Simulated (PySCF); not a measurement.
Series CXY, Y = methyl, computed as singlets and as triplets. All species are isolated molecules in the gas phase. One relaxed conformer stands for each flexible species; it need not be the lowest. Strings in code marks are SMILES.

These are PBE-D3(BJ)/def2-TZVP // B3LYP-D3(BJ)/def2-TZVP (PySCF) values and carry that method's errors. 

| species | highest occupied spin orbital (eV) |
|---|---|
| X = methyl, multiplicity 3 (`C[C]C` (near-degenerate triplet)) | -3.98 |
| X = fluoro, multiplicity 1 (`C[C]F` (lower singlet)) | – |
| X = hydroxy, multiplicity 1 (`C[C]O` (lower singlet; C–C–O–H torsion 180°)) | – |
| X = silyl, multiplicity 3 (`C[C][SiH3]` (lower triplet)) | -5.00 |
| X = cyano, multiplicity 3 (`N#C[C]C` (lower triplet)) | -5.76 |
| X = boryl, multiplicity 1 (`B[C]C` (lower singlet)) | – |
| X = ethynyl, multiplicity 3 (`C#C[C]C` (lower triplet)) | -4.64 |
| X = mercapto, multiplicity 3 (`C[C]S` (excited triplet; C–C–S–H torsion 93°)) | -4.66 |
| X = vinyl, multiplicity 3 (`[C](C)C=C` (lower triplet; C–C–C–C torsion 180°)) | -4.36 |
| X = formyl, multiplicity 3 (`C[C]C=O` (triplet; the order of the spin states depends on the level; C–C–C–O torsion 180°)) | -5.79 |
| X = isocyano, multiplicity 3 (`[C-]#[N+][C]C` (near-degenerate triplet)) | -5.22 |
| X = H, multiplicity 3 (`[CH]C` (lower triplet)) | -4.67 |
